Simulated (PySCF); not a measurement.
Gas-phase reaction: 2 H₃SiCCH + 2 C₃H₇ (n-propyl) ⇌ 2 ethylsilane + C₆H₆

Energies from PySCF, thermal terms from the rigid-rotor harmonic-oscillator model, ideal gas at 1 bar. † marks an energy on the PBE0/def2-TZVP geometry and frequencies; other levels use their own. MP2 freezes the core. Open shells (unrestricted): C₃H₇ (n-propyl) (multiplicity 2); the rest are closed-shell singlets. MP2 isn't extrapolated to the basis-set limit.

LDA/def2-TZVP† gives ΔH°(298 K) = -808 kJ.

Task: What do PBE0/def2-TZVP, MP2/def2-TZVPP†, ωB97X-V/def2-TZVP† give?

Result: PBE0/def2-TZVP: -692 kJ; MP2/def2-TZVPP†: -688 kJ; ωB97X-V/def2-TZVP†: -686 kJ. For scale, ΔH°(298 K) is -808 kJ at this level, -678 kJ at ωB97M-V/def2-TZVP†, and runs from -808 to -510 kJ over the 18 levels computed.
